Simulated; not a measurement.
HN, SMILES `[NH]` (lower triplet) (charge 0, multiplicity 3). The linear singlet lies higher and needs more than one determinant, so no gap is given.

Cartesian coordinates (Å):
SMILES: [NH]
```xyz
2

N      0.5208     0.0000     0.0000
H     -0.5208     0.0000     0.0000
```
Charge 0, spin multiplicity 3.

Give the natural occupations of the active orbitals, the CASSCF energy and the corrected energy for the program with frozen-core fic-MRCISD+Q@CASSCF(6e,5o)/cc-pVTZ // B3LYP-D3(BJ)/def2-TZVP.


```yaml
natural_occupations: 2.00, 1.97, 1.00, 1.00, 0.03
CASSCF energy: -54.9996 Ha
corrected_energy: -55.1405 Ha
weight_of_the_reference: 0.961
```
